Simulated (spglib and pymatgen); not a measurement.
# K$_{5}$As$_{2}$Au: a form to analyse

This cell was written in a non-standard basis with a shifted origin.

```xyz
16
Lattice="-3.9066 3.9097 1.4980 1.5698 5.4441 0.8303 -7.2406 7.7094 -17.1129" Properties=species:S:1:pos:R:3 pbc="T T T"
As    -3.2262    10.3833    -3.6928
As    -1.6412     6.3466     0.0308
As    -4.0871    11.3644    -8.4986
As    -8.0208    13.0748   -12.2764
Au    -8.4513    13.5654   -14.6793
Au    -3.6566    10.8738    -6.0957
K     -5.3236    12.7737   -15.4012
K     -6.3478     8.9379    -8.0612
K     -7.4530    12.4276    -9.1066
K     -2.6584     9.7361    -0.5230
K     -4.6549    12.0116   -11.6684
K     -2.2090     6.9937    -3.1390
K     -5.6630     8.1574    -4.2385
K     -2.8777     7.7558    -6.8718
K     -0.7742     3.1283    -0.2538
K     -7.3300    10.0572   -13.5440
```

Problem. Find the space group, the conventional cell and the occupied Wyckoff positions.

Solution. Hexagonal, point group 6/mmm, Pearson symbol hP16; the primitive cell holds 16 atoms. Sites, in one of the equivalent choices of origin:

Space group P6₃/mmc (No. 194); a = 5.726 Å, b = 5.726 Å, c = 19.285 Å, α = 90.00°, β = 90.00°, γ = 120.00°

```csv
atom,site,symmetry,x,y,z
K,4f,3m.,0.6667,0.3333,0.0494
K,4e,3m.,0.0000,0.0000,0.1473
K,2d,-6m2,0.6667,0.3333,0.2500
As,4f,3m.,0.3333,0.6667,0.1209
Au,2c,-6m2,0.3333,0.6667,0.2500
```

Coordinates from mp-8683 of the Materials Project (computed, not measured). Analysis: spglib and pymatgen, 0.01 Å.
